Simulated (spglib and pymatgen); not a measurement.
Film: CdPt, P4/mmm (No. 123), a = b = 2.9855 Å, c = 3.8460 Å, α = β = γ = 90.00°.

Substrate: SrTiO3, Pm-3m (No. 221), a = b = c = 3.9127 Å, α = β = γ = 90.00°; face (001).

Task: How well do low-index faces of CdPt match SrTiO3 (001)? Give a small common cell within about 3 % in length and 1 % in angle.

Result: This is not unique; one that fits is lattice matching after Zur and McGill, cells up to 250 Å², about 3 % in length and 1 % in angle, strain as put on the film; geometry alone, chemistry at the interface ignored.

```csv
film face,film meshes,substrate meshes,area (Å²),side 1 (Å),side 2 (Å),angle (°),strain 1 (%),strain 2 (%)
(001),9,5,76.5,8.75,8.75,90.0,-2.3,-2.3
(100),4,3,45.9,3.91,11.74,90.0,+1.7,-1.7
(110),9,10,153.1,3.91,39.13,90.0,+1.7,+3.0
(101),12,12,183.7,11.74,16.13,76.0,+2.8,+2.7
```

SrTiO3: Structure: Materials Project mp-5229, relaxed with DFT.

Structure: Materials Project mp-1194, relaxed with DFT. (spglib and pymatgen; tolerance 0.01 Å.)
